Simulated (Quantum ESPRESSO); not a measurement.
```
K2NaYCl6
1.0
    0.00000     5.36614     5.36614
    5.36614     0.00000     5.36614
    5.36614     5.36614     0.00000
K Na Y Cl
2 1 1 6
Direct
  0.75000   0.75000   0.75000
  0.25000   0.25000   0.25000
  0.50000   0.50000   0.50000
  0.00000   0.00000   0.00000
  0.75487   0.24513   0.24513
  0.24513   0.75487   0.75487
  0.24513   0.75487   0.24513
  0.75487   0.24513   0.75487
  0.24513   0.24513   0.75487
  0.75487   0.75487   0.24513
```
Geometry: a computed entry of the Materials Project; it was not checked against measured cells. It is K2NaYCl6 in Fm-3m; whether this form has been observed was not checked. Stability against distortions was not tested. The run has no spin polarisation.

A lattice sum over point charges, one formal value an element (K +1, Na +1, Y +3, Cl -1), with no Sternheimer factor, costs far less than a self-consistent run. Taken along the main axis of each site's self-consistent tensor, it gives:

| site | V along that axis, point charges (a.u.) |
|---|---|
| Cl (atoms 5, 6, 7, 8, 9, 10) | 0.043 |

### Question
How do the values of PBE PAW (JTH datasets; density from pw.x of a modified build of Quantum ESPRESSO, gradients reconstructed from it by a script) compare?

### Answer
| site | Vzz, PAW (a.u.) | PAW over point charges |
|---|---|---|
| Cl | 0.344 | 8.0 |
  Cores are frozen. Against all-electron runs on small test molecules, this scheme's |Vzz| missed by −3 to −9 % on Cl.
